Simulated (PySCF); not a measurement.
Gas-phase reaction: 2 NH + SiH4 + Cl2 + SiH2 ⇌ 2 SiH2ClNH2

Method: PySCF energies (xtb for GFN2) plus ideal-gas RRHO corrections (1 bar). † marks an energy on the PBE0/def2-TZVP geometry and frequencies; other levels use their own. Open shells (unrestricted): NH (multiplicity 3); the rest are closed-shell singlets. GFN2 has no spin-polarisation term. SiH2ClNH2: computed as isolated molecules; such fragments, hydroxides, amides, oligomers or adducts are transient or little studied in the gas.

```tsv
level	ΔH°(298 K), kJ
GFN2-xTB	-1753
HF/def2-TZVP†	…
PBE/def2-TZVP†	-1480
PBE0/def2-TZVP	…
ωB97M-V/def2-TZVP†	…
ωB97X-V/def2-TZVP†	-1499
```

Fill in the missing entries.


- HF/def2-TZVP†, ΔH°(298 K), kJ: -1141
- PBE0/def2-TZVP, ΔH°(298 K), kJ: -1477
- ωB97M-V/def2-TZVP†, ΔH°(298 K), kJ: -1490
